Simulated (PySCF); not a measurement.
Gas-phase reaction: 2 MoO3 + 3 H2O2 = 2 MoO2(OH)2 + 2 HO2

Method: PySCF energies (xtb for GFN2) plus ideal-gas RRHO corrections (1 bar). S°(298 K) at PBE0/def2-TZVP differs from the NASA 1993 table for MoO3 (+7 J/mol/K), H2O2 (-8 J/mol/K); whether the harmonic model or the table's entry is off was not settled. † marks an energy on the PBE0/def2-TZVP geometry and frequencies; other levels use their own. MP2 and CCSD(T) freeze the core. Open shells (unrestricted): HO2 (multiplicity 2); the rest are closed-shell singlets. GFN2 has no spin-polarisation term. Mo: scalar-relativistic def2 core potential, no spin-orbit coupling. No R ln 2 is added for the mirror-image form of H2O2, MoO2(OH)2. MP2 isn't extrapolated to the basis-set limit; its ΔH°(298 K) is -556.4 kJ in def2-SVP and -527.8 kJ in def2-TZVPP. CCSD(T) isn't extrapolated to the basis-set limit; its ΔH°(298 K) is -642.7 kJ in def2-SVP and -629.2 kJ in def2-TZVPP. The harmonic model lacks anharmonicity and excited electronic states, which grow with temperature; levels with a mode under 35 cm⁻¹ are left out. Strong static correlation: MoO3. Internal rotation in H2O2 is treated as a harmonic vibration of one conformer, which makes the entropy rough. Warning, large T1 diagnostic: MoO2(OH)2, MoO3 (CCSD(T)/def2-SVP†, CCSD(T)/def2-TZVPP†). Warning, point group unlike the PBE0 one: H2O2, MoO2(OH)2 (GFN2-xTB).

ΔH° and ΔS° at 298 K: CCSD(T)/def2-SVP† -643 kJ, -130 J/K; CCSD(T)/def2-TZVPP† -629 kJ, -130 J/K; GFN2-xTB -524 kJ, -133 J/K; MP2/def2-SVP† -556 kJ, -130 J/K; PBE/def2-SVP -661 kJ, -127 J/K; PBE/def2-TZVP† -626 kJ, -130 J/K.

Question: With the heat capacities included, give log10 K (1 bar) at 800, 1000, 1200, 1600, 1800 K from CCSD(T)/def2-SVP†, CCSD(T)/def2-TZVPP†, GFN2-xTB, MP2/def2-SVP†, PBE/def2-SVP, PBE/def2-TZVP†.

Answer: 
```
T (K)  CCSD(T)/def2-SVP†  CCSD(T)/def2-TZVPP†  GFN2-xTB  MP2/def2-SVP†  PBE/def2-SVP  PBE/def2-TZVP†
-----  -----------------  -------------------  --------  -------------  ------------  --------------
800                 35.8                 34.9      27.9           30.1          37.1            34.7
1000                27.6                 26.9      21.2           23.1          28.7            26.7
1200                22.2                 21.6      16.9           18.4          23.1            21.5
1600                15.5                 15.0      11.5           12.7          16.2            14.9
1800                13.3                 12.9       9.7           10.8          13.9            12.8
```
